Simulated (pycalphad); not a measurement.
CALPHAD calculation (pycalphad, COST 507 light-alloy database (1999)), 1 atm. The data set is of 1999 and partly superseded. Kinetics are ignored, which matters at the lower temperatures.

Molar enthalpy of Mg-6.61Zn-1.6Cu (at.%) in equilibrium (SER reference):

| T (K) | H (kJ/mol) | phases |
|---|---|---|
| 1050 | 28.85 | LIQUID |
| 1000 | 27.11 | LIQUID |
| 950 | 25.35 | LIQUID |
| 900 | 23.60 | LIQUID |
| 875 | 22.73 | LIQUID |
| 850 | 21.27 | LIQUID + HCP_A3 |
| 800 | 16.57 | LIQUID + HCP_A3 |
| 750 | 13.77 | HCP_A3 + LIQUID |
| 700 | 10.81 | HCP_A3 + LIQUID + LAVES_C15 |
| 675 | 8.71 | HCP_A3 + LAVES_C36 |
| 650 | 7.96 | HCP_A3 + LAVES_C36 |
| 600 | 6.48 | HCP_A3 + LAVES_C36 |
| 550 | 5.03 | HCP_A3 + LAVES_C36 |
| 500 | 3.61 | HCP_A3 + LAVES_C36 |
| 450 | 2.22 | HCP_A3 + LAVES_C36 |
| 400 | 0.87 | HCP_A3 + LAVES_C36 |
| 350 | -0.45 | HCP_A3 + LAVES_C36 + MGZN |

Cooling from 875 K to 675 K, across the freezing range, releases 14.0 kJ/mol, or 507 J/g. The slope is 35 J/(mol K) in the liquid and 30 J/(mol K) just below the solidus, where it includes any heat of precipitation. Liquidus 855 K, solidus 678 K. Changes were sought between steps of 25 K, so a narrower field can be missed.

Database names, with the compositions (at.%) that they take in these runs: LAVES_C15: Zn 42 Mg 34 Cu 24; LAVES_C36: Zn 49-53 Mg 33 Cu 13-17; MGZN: Mg 48 Zn 46 Cu 6. HCP_A3 is hcp.
